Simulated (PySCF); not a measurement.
Gas-phase reaction: 2 GeH2Cl2 + H2 = 2 GeH3Cl + 2 Cl

Method: PySCF energies plus ideal-gas RRHO corrections (1 bar). † marks an energy on the PBE0/def2-TZVP geometry and frequencies; other levels use their own. Open shells (unrestricted): Cl (multiplicity 2); the rest are closed-shell singlets. Spin-orbit splitting is ignored; it lowers the true energy and changes the entropy of Cl. Ge: all electrons, no relativistic terms.

ωB97X-V/def2-TZVP† gives ΔH°(298 K) = 545 kJ.

Q: What do M06-2X/def2-TZVP†, PBE/def2-SVP, HF/def2-TZVP† give?

A: M06-2X/def2-TZVP†: 572 kJ; PBE/def2-SVP: 549 kJ; HF/def2-TZVP†: 385 kJ. For scale, ΔH°(298 K) is 545 kJ at this level, 553 kJ at ωB97M-V/def2-TZVP†, and runs from 351 to 631 kJ over the 20 levels computed.
